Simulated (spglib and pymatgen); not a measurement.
**NaNiO2: one structure**

```
NaNiO2
1.0
    1.47259     0.85020     5.17285
   -1.47259     0.85020     5.17285
    0.00000    -1.70040     5.17285
Na Ni O
1 1 2
Cartesian
  0.00000   0.00000   7.75927
  1.47259   0.85020   5.17285
  0.00000   0.00000   4.17390
  0.00000   0.00000  11.34465
```

Q: Compute the reciprocal basis b1, b2, b3 (a_i·b_j = 2π δ_ij).

A: rows in 1/Å:
```
 2.1334   1.2317   0.4049
-2.1334   1.2317   0.4049
 0.0000  -2.4634   0.4049
```

Zone volume 6.383 Å⁻³.

Q: How many irreducible k-points remain of a Γ-centred 13×13×13 mesh, with time reversal?

A: 231 of 2197.

The structure is the DFT-relaxed one (GGA, GGA+U or r2SCAN) of Materials Project entry mp-578611. By spglib and pymatgen, symprec 0.01 Å.
